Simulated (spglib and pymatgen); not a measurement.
Film: NaLiZnS2, P3m1 (No. 156), a = b = 3.9821 Å, c = 6.8239 Å, α = β = 90.00°, γ = 120.00°.

Substrate: AlN, P6₃mc (No. 186), a = b = 3.1286 Å, c = 5.0170 Å, α = β = 90.00°, γ = 120.00°; face (100).

Question: How well do low-index faces of NaLiZnS2 match AlN (100)? Give a small common cell within about 3 % in length and 1 % in angle.

Answer: This is not unique; one that fits is lattice matching after Zur and McGill, cells up to 250 Å², about 3 % in length and 1 % in angle, strain as put on the film; geometry alone, chemistry at the interface ignored.

```json
[
 {"film face": "(001)", "film meshes": "10", "substrate meshes": "9", "area (Å²)": "141.3", "side 1 (Å)": "8.02", "side 2 (Å)": "17.74", "angle (°)": "83.2", "strain 1 (%)": "+0.7", "strain 2 (%)": "+2.2"},
 {"film face": "(100)", "film meshes": "5", "substrate meshes": "9", "area (Å²)": "141.3", "side 1 (Å)": "8.02", "side 2 (Å)": "17.74", "angle (°)": "83.2", "strain 1 (%)": "+1.5", "strain 2 (%)": "+2.4"},
 {"film face": "(110)", "film meshes": "5", "substrate meshes": "15", "area (Å²)": "235.4", "side 1 (Å)": "15.05", "side 2 (Å)": "15.64", "angle (°)": "90.0", "strain 1 (%)": "-1.6", "strain 2 (%)": "+1.6"},
 {"film face": "(012)", "film meshes": "4", "substrate meshes": "10", "area (Å²)": "157.0", "side 1 (Å)": "10.51", "side 2 (Å)": "15.64", "angle (°)": "72.7", "strain 1 (%)": "+0.2", "strain 2 (%)": "+1.6"}
]
```

AlN: The structure is the DFT-relaxed one (GGA, GGA+U or r2SCAN) of Materials Project entry mp-661.

The structure is the DFT-relaxed one (GGA, GGA+U or r2SCAN) of Materials Project entry mp-1220972. By spglib and pymatgen, symprec 0.01 Å.
